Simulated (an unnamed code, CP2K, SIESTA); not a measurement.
# Code comparison for TiAu4 (P1, 5 atoms in the cell)

Self-consistent single point, at a second geometry (lattice scaled by 0.98). First geometry:

```
TiAu4
1.0
   -3.27483     3.27483     1.98183
    3.27483    -3.27483     1.98183
    3.27483     3.27483    -1.98183
Ti Au
1 4
Direct
  0.00165   0.00838   0.00351
  0.77043   0.58874   0.38596
  0.20975   0.39311   0.59471
  0.61094   0.21606   0.82646
  0.40723   0.79371   0.18935
```

Shared settings, as the unnamed code writes them: kpoints.mp_grid.grid = 5 5 4; scf.occupations.method = gaussian; scf.occupations.width = 0.272 eV. Potentials and cutoffs stand in the table.

```
code                                                                                                                            model  ΔF from the first geometry (meV/atom)  pressure (GPa)  largest force (eV/Å)       cutoff
------  -----------------------------------------------------------------------------------------------------------------------------  -------------------------------------  --------------  --------------------  -----------
SIESTA  GGA PBEsol, numerical atomic orbitals TZP, PseudoDojo PBEsol standard norm-conserving potentials (rewritten from UPF to PSML)                                   -7.6            4.72                 1.553  grid 350 Ry
unnamed                                                                                               PBEsol, PAW files made with PBE                                   12.6            7.97                 1.309       420 eV
CP2K                                                       PBEsol, GPW, DZVP-MOLOPT-SR-GTH basis, GTH-PBE potentials (GTH_POTENTIALS)                                   59.2           16.48                 1.606  grid 600 Ry
```

Size of the force on each atom (eV/Å): Sizes of forces hide their directions.

```json
[
 {"code": "SIESTA", "Ti1": "0.572", "Au2": "1.553", "Au3": "0.934", "Au4": "1.209", "Au5": "0.841"},
 {"code": "unnamed code", "Ti1": "0.519", "Au2": "1.309", "Au3": "0.734", "Au4": "0.978", "Au5": "0.758"},
 {"code": "CP2K", "Ti1": "0.578", "Au2": "1.606", "Au3": "0.968", "Au4": "1.272", "Au5": "0.872"}
]
```

On the unnamed code's run: spin-orbit coupling is off. Spin polarisation is off.

The spread over the programs that give each value: ΔF from the first geometry within 66.8 meV/atom; pressure within 11.76 GPa; largest force within 0.297 eV/Å.

SIESTA and CP2K use small atom-centred bases, whose incompleteness enters pressures, forces and empty levels differently from a plane-wave cutoff. The unnamed code's pressure is given at a fixed set of plane waves, as the other plane-wave codes print theirs; with its correction for the finite basis it is 8.02 GPa.

The starting cell comes from a database of computed structures (which also holds hypothetical and non-ambient phases and stackings), without a prior relaxation at this level. Its atoms were displaced at random from the sites of space group no. 87. For this run, on top of that: lattice scaled by 0.98.

Left out of this page: Elk (not drawn, or without a comparable value).

Keys are those of the unnamed code.
